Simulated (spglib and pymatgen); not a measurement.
LuNi₅: a form to analyse

The cell below is in an arbitrary setting: basis, origin, orientation and order of atoms are not standard.

```cif
data_LuNi5
_chemical_formula_sum 'Lu1 Ni5'
_space_group_name_H-M_alt 'P 1'
_space_group_IT_number 1
_cell_length_a 9.14551
_cell_length_b 6.16735
_cell_length_c 6.16736
_cell_angle_alpha 95.784
_cell_angle_beta 109.652
_cell_angle_gamma 151.222
loop_
_space_group_symop_operation_xyz
  'x, y, z'
loop_
_atom_site_label
_atom_site_type_symbol
_atom_site_fract_x
_atom_site_fract_y
_atom_site_fract_z
_atom_site_occupancy
Lu1 Lu 0.63605 0.62224 0.20365 1
Ni1 Ni 0.13605 0.62224 0.20365 1
Ni2 Ni 0.63605 0.95558 0.53699 1
Ni3 Ni 0.63605 0.12224 0.20365 1
Ni4 Ni 0.63605 0.62224 0.70365 1
Ni5 Ni 0.63605 0.28891 0.87032 1
```

Task: What is the symmetry of this crystal? Give space group, standard cell and sites.

Result: Hexagonal, point group 6/mmm, Pearson symbol hP6; the primitive cell holds 6 atoms. Sites, in one of the equivalent choices of origin:

Space group P6/mmm (No. 191); a = b = 4.7751 Å, c = 3.9031 Å, α = β = 90.00°, γ = 120.00°

```
atom  site  symmetry       x       y       z
----  ----  --------  ------  ------  ------
Lu      1a     6/mmm  0.0000  0.0000  0.0000
Ni      3g       mmm  0.5000  0.5000  0.5000
Ni      2c      -6m2  0.3333  0.6667  0.0000
```

The structure is the DFT-relaxed one (GGA, GGA+U or r2SCAN) of Materials Project entry mp-11491. Worked out with spglib and pymatgen to 0.01 Å.
